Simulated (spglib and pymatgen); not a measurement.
Simulated powder pattern, Cu Kα1, λ = 1.54056 Å (kinematic, ideal powder, no thermal factors, no anomalous dispersion; the 14 strongest lines at most, above 1 %, up to 2θ = 90°):

```tsv
2θ (°)	I/Imax (%)
12.58	75
22.11	18
25.31	9.5
25.52	23
25.57	24
31.35	100
31.47	15
35.30	34
40.71	34
48.01	9.5
49.84	9.6
50.70	32
57.50	16
64.40	9.5
```

Problem. Pick the candidate that matches the pattern.
A) Tl2SnCl6, Fm-3m (No. 225), a = b = c = 10.0178 Å, α = β = γ = 90.00°
B) K2SnS3, P-1 (No. 2), a = 6.7720 Å, b = 7.4852 Å, c = 8.2602 Å, α = 75.60°, β = 73.06°, γ = 66.94°
C) K2Sn2O3, R-3m, hexagonal axes (No. 166), a = b = 6.0174 Å, c = 14.2025 Å, α = β = 90.00°, γ = 120.00°
D) KSn2Cl5, I4/mcm (No. 140), a = b = 8.0328 Å, c = 14.0635 Å, α = β = γ = 90.00°

Solution. D, KSn2Cl5, I4/mcm (No. 140), a = b = 8.0328 Å, c = 14.0635 Å, α = β = γ = 90.00°

Other candidates: K2SnS3, DFT-relaxed, Materials Project mp-1120733; K2Sn2O3, DFT-relaxed, Materials Project mp-7502; Tl2SnCl6, DFT-relaxed, Materials Project mp-27832.

Structure: Materials Project mp-23539, relaxed with DFT. By spglib and pymatgen, symprec 0.01 Å.
